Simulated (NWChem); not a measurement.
|  | SMILES | formula | geometry optimised at |
|---|---|---|---|
| A | C[N](C)[PbH] | C2H7NPb, singlet | PBE-D3(BJ)/def2-SVP |
| B | CCCCCC(C)=O | C7H14O | PBE-D3(BJ)/def2-SVP |
| C | [Si@H](C(F)F)(Cl)O | CH3ClF2OSi | PBE-D3(BJ)/def2-SVP |
| D | [C@H](C=O)([SiH2]F)F | C2H4F2OSi | PBE0/def2-SVP |

### Question
Rank by vertical ionisation energy (ΔSCF), lowest first, as NWChem gives it at B3LYP/def2-SVP; def2 core potentials past Kr. Flexible species stand in one conformer each, which need not be the lowest.

### Answer
A (7.61 eV), B (9.23 eV), D (10.11 eV), C (10.81 eV)
